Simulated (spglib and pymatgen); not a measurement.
Space group P6₃/mmc (No. 194); a = b = 4.173 Å, c = 8.139 Å, α = β = 90.00°, γ = 120.00°

```
atom  site  symmetry       x       y       z
----  ----  --------  ------  ------  ------
Ce      2a      -3m.  0.0000  0.0000  0.0000
Si      2d      -6m2  0.6667  0.3333  0.2500
Cu      2c      -6m2  0.3333  0.6667  0.2500
```

In the conventional cell, repeated periodically, the Cu atom at (0.3333, 0.6667, 0.2500) of the first cell is replaced by Sc; no atom relaxes.

### Question
Give the symmetry of the changed crystal and its independent sites.

### Answer
Hexagonal, point group -6m2 (order 12, from 24), Pearson symbol hP6. Sites in one of the equivalent settings:

Space group P-6m2 (No. 187); a = b = 4.173 Å, c = 8.139 Å, α = β = 90.00°, γ = 120.00°

| atom | site | symmetry | x | y | z |
|---|---|---|---|---|---|
| Ce | 2g | 3m. | 0.0000 | 0.0000 | 0.2500 |
| Si | 1e | -6m2 | 0.6667 | 0.3333 | 0.0000 |
| Si | 1d | -6m2 | 0.3333 | 0.6667 | 0.5000 |
| Sc | 1c | -6m2 | 0.3333 | 0.6667 | 0.0000 |
| Cu | 1f | -6m2 | 0.6667 | 0.3333 | 0.5000 |

Structure: Materials Project mp-22740, relaxed with DFT. Analysis: spglib and pymatgen, 0.01 Å.
